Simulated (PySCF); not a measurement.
Gas-phase reaction: GeH₃ + 2 HCl ⇌ GeH₂Cl₂ + 3 H

Method: PySCF energies plus ideal-gas RRHO corrections (1 bar). † marks an energy on the PBE0/def2-TZVP geometry and frequencies; other levels use their own. CCSD(T) freezes the core. Open shells (unrestricted): GeH₃ (multiplicity 2), H (multiplicity 2); the rest are closed-shell singlets. Ge: all electrons, no relativistic terms. GeH₃: computed as isolated molecules; such fragments, hydroxides, amides, oligomers or adducts are transient or little studied in the gas. CCSD(T) isn't extrapolated to the basis-set limit.

```json
[
 {"level": "CCSD(T)/def2-SVP†", "ΔH°(298 K), kJ": "?"},
 {"level": "PBE/def2-SVP", "ΔH°(298 K), kJ": "?"},
 {"level": "PBE0/def2-QZVP†", "ΔH°(298 K), kJ": "?"},
 {"level": "PBE0/def2-TZVP", "ΔH°(298 K), kJ": "376"},
 {"level": "r2SCAN/def2-TZVP†", "ΔH°(298 K), kJ": "386"},
 {"level": "ωB97M-V/def2-TZVP†", "ΔH°(298 K), kJ": "391"}
]
```

### Question
Fill in the missing entries.

### Answer

- CCSD(T)/def2-SVP†, ΔH°(298 K), kJ: 392
- PBE/def2-SVP, ΔH°(298 K), kJ: 367
- PBE0/def2-QZVP†, ΔH°(298 K), kJ: 385
